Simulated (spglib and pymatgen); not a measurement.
```cif
data_Ba24Mg92
_chemical_formula_sum 'Ba24 Mg92'
_space_group_name_H-M_alt 'Fm-3m'
_space_group_IT_number 225
_space_group_name_Hall '-F 4 2 3'
_cell_length_a 15.19390
_cell_length_b 15.19390
_cell_length_c 15.19390
_cell_angle_alpha 90.000
_cell_angle_beta 90.000
_cell_angle_gamma 90.000
loop_
_atom_site_label
_atom_site_type_symbol
_atom_site_symmetry_multiplicity
_atom_site_Wyckoff_symbol
_atom_site_fract_x
_atom_site_fract_y
_atom_site_fract_z
_atom_site_occupancy
Ba1 Ba 24 e 0.00000 0.00000 0.21082 1
Mg1 Mg 32 f 0.37696 0.37696 0.37696 1
Mg2 Mg 32 f 0.17748 0.17748 0.17748 1
Mg3 Mg 24 d 0.00000 0.25000 0.25000 1
Mg4 Mg 4 b 0.50000 0.50000 0.50000 1
```

Compute the powder pattern for neutron radiation (λ = 1.5401 Å).

Simulated powder pattern, neutron, λ = 1.5401 Å (kinematic, ideal powder, no thermal factors, coherent scattering alone; the 30 strongest lines at most, above 1 %, up to 2θ = 90°):

```
2θ (°)  d (Å)  I/Imax (%)                hkl
------  -----  ----------  -----------------
11.64   7.597          13              (200)
28.75   3.101          11              (422)
30.54   2.924          42        (511)+(333)
33.32   2.686         100              (440)
34.90   2.568          30              (531)
35.41   2.532          11        (600)+(442)
37.39   2.402          13              (620)
38.82   2.317          19              (533)
39.29   2.291          15              (622)
47.84   1.899         8.4              (800)
49.02   1.856          15              (733)
50.94   1.791          21        (822)+(660)
52.07   1.754          13        (555)+(751)
55.00   1.668          14        (753)+(911)
57.82   1.593          13              (931)
59.55   1.551          49              (844)
60.57   1.527          33        (933)+(771)
60.90   1.519          11     (860)+(10 0 0)
63.57   1.462          15     (666)+(10 2 2)
69.97   1.343          36              (880)
70.91   1.327          27     (11 3 1)+(971)
71.22   1.322          11     (882)+(10 4 4)
72.46   1.303          11     (866)+(10 6 0)
73.69   1.284          10           (10 6 2)
79.74   1.201          28           (12 4 0)
83.02   1.162          11  (11 5 5)+(13 1 1)
83.32   1.159          11           (10 6 6)
85.39   1.136          21     (11 7 3)+(977)
86.86   1.120          15           (12 6 2)
87.75   1.111          17     (995)+(13 3 3)
```

Coordinates from mp-568512 of the Materials Project (computed, not measured). Worked out with spglib and pymatgen to 0.01 Å.
